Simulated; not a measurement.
The structure below was handed to an optimiser as a first guess. Al(Me)2(OH2) (intended: bonds 2 Al–C, 1 Al–O, 6 C–H, 2 H–O), positions of C2 and O10 exchanged.

```xyz
12

Al     0.4086     0.7318     0.5767
C     -1.1128     1.0778    -0.7946
H      1.6646    -1.0633    -0.9663
H      2.7233     0.2632    -0.5517
H      1.5717     0.4502    -1.8569
C     -0.8054    -0.6279     1.5219
H     -1.1417    -1.4691     0.9001
H     -1.7112    -0.1694     1.9412
H     -0.2860    -1.0796     2.3729
O      1.6944     0.0286    -0.8509
H     -1.0346     1.1379    -1.7518
H     -1.9707     0.7198    -0.5406
```
Charge 0, spin multiplicity 2.

Level of theory: PBE0-D3(BJ)/def2-TZVP, unrestricted.

After 34 energy evaluations the energy has fallen by 647.1 kJ/mol and it rearranges. Against the start: No longer counted as bonds: H4–O10 (1.10 → 2.69 Å). Newly counted as bonds: Al1–H4 (2.62 → 1.61 Å). The end point (C1): minimum.

Final geometry:
```xyz
12

Al     0.2337     0.4361     0.2699
C     -0.9273     1.2031    -1.1082
H      2.2413    -0.4670    -0.9834
H      1.4991     1.3267     0.7096
H      0.9728    -0.6138    -1.8707
C     -0.5534    -0.8260     1.5460
H     -1.2267    -1.5382     1.0577
H     -1.1424    -0.3033     2.3073
H      0.2086    -1.4046     2.0776
O      1.3233    -0.7619    -0.9830
H     -0.6782     2.0713    -1.7209
H     -1.9507     0.8776    -1.3019
```

Another start of this set ends 60.4 kJ/mol lower at this level (the intended structure, bonds 2 Al–C, 1 Al–O, 6 C–H, 2 H–O; Cs). At the end point <S²> = 0.75. Bonds are judged by distance (1.2 times the sum of covalent radii, 1.32 for bridging hydrogen, 1.5 where pieces are held stiffly; atoms across a flat four-ring of two O, N, S or halogen bridges, and doubly bridged s-block atoms, are not joined).
